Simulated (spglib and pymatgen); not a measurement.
```
SnP2O7
1.0
    5.12795     0.00000     0.00000
    0.16273     6.75298     0.00000
    0.21392     2.99537     7.80918
Sn P O
2 4 14
Direct
  0.24150   0.20960   0.73100
  0.75850   0.79040   0.26900
  0.24580   0.11350   0.16630
  0.75420   0.88650   0.83370
  0.27670   0.45320   0.31030
  0.72330   0.54680   0.68970
  0.17730   0.29160   0.47680
  0.82270   0.70840   0.52320
  0.03470   0.94200   0.77680
  0.96530   0.05800   0.22320
  0.09500   0.64160   0.23650
  0.90500   0.35840   0.76350
  0.28690   0.34200   0.17280
  0.71310   0.65800   0.82720
  0.30180   0.14080   0.98300
  0.69820   0.85920   0.01700
  0.43680   0.96170   0.28800
  0.56320   0.03830   0.71200
  0.44600   0.48110   0.67870
  0.55400   0.51890   0.32130
```

Q: Give the reciprocal lattice vectors (with 2π) and the volume of the Brillouin zone.

A: rows in 1/Å:
```
 1.2253  -0.0295  -0.0222
 0.0000   0.9304  -0.3569
 0.0000   0.0000   0.8046
```

Zone volume 0.9173 Å⁻³.

Q: How many irreducible k-points remain of a Γ-centred 10×8×6 mesh, with time reversal?

A: 244 of 480.

Coordinates from mp-757192 of the Materials Project (computed, not measured). (spglib and pymatgen; tolerance 0.01 Å.)
